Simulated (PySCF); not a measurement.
Gas-phase reaction: B2H6 + 6 F + 2 NH2 = 2 BF3.NH3 + 2 H2

Computed with PySCF and rigid-rotor harmonic-oscillator thermochemistry at 1 bar. † marks an energy on the PBE0/def2-TZVP geometry and frequencies; other levels use their own. CCSD(T) freezes the core. 6-31G* has spherical d functions here. Open shells (unrestricted): F (multiplicity 2), NH2 (multiplicity 2); the rest are closed-shell singlets. Spin-orbit splitting is ignored; it lowers the true energy and changes the entropy of F. Adducts (BF3.NH3) have no counterpoise correction, and HF, PBE, BLYP, B3LYP and PBE0 lack dispersion. BF3.NH3: computed as isolated molecules; such fragments, hydroxides, amides, oligomers or adducts are transient or little studied in the gas. CCSD(T) isn't extrapolated to the basis-set limit.

| level | ΔH°(298 K), kJ |
|---|---|
| CCSD(T)/def2-TZVPP† | ___ |
| HF/6-31G* | -2479 |
| M06-2X/def2-TZVP† | ___ |
| PBE0/def2-QZVP† | ___ |
| PBE0/def2-SVP† | -3405 |
| LDA/def2-TZVP† | -4008 |
| ωB97X-V/def2-TZVP† | -3362 |

Problem. What belongs in the gaps?

Solution. 
- CCSD(T)/def2-TZVPP†, ΔH°(298 K), kJ: -3336
- M06-2X/def2-TZVP†, ΔH°(298 K), kJ: -3444
- PBE0/def2-QZVP†, ΔH°(298 K), kJ: -3311
